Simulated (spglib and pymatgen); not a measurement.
## Hf5Ga3: one structure

Space group P6₃/mcm (No. 193); a = b = 7.9534 Å, c = 5.6617 Å, α = β = 90.00°, γ = 120.00°

```tsv
atom	site	symmetry	x	y	z
Hf	4d	3.2	0.3333	0.6667	0.0000
Hf	6g	m2m	0.2420	0.2420	0.7500
Ga	6g	m2m	0.3928	0.3928	0.2500
```

Question: Which reflections appear in the electron diffraction pattern down [210]?

Answer: one of each Friedel pair, out to 0.73 1/Å (kinematic intensities, thin crystal, no double diffraction; above 0.5 % of the strongest):

```
hkl      g (1/Å)  d (Å)  I (%)
-------  -------  -----  -----
1 -2 0     0.251  3.977    1.5
1 -2 1     0.307  3.254    4.1
1 -2 -1    0.307  3.254    4.1
002        0.353  2.831     51
1 -2 2     0.434  2.306     70
1 -2 -2    0.434  2.306     70
2 -4 0     0.503  1.988    2.3
2 -4 1     0.533  1.876    5.6
2 -4 -1    0.533  1.876    5.6
1 -2 3     0.587  1.705    1.7
1 -2 -3    0.587  1.705    1.7
2 -4 2     0.615  1.627     32
2 -4 -2    0.615  1.627     32
004        0.707  1.415    100
2 -4 3     0.731  1.369    3.1
2 -4 -3    0.731  1.369    3.1
```

The structure is the DFT-relaxed one (GGA, GGA+U or r2SCAN) of Materials Project entry mp-22337. Worked out with spglib and pymatgen to 0.01 Å.
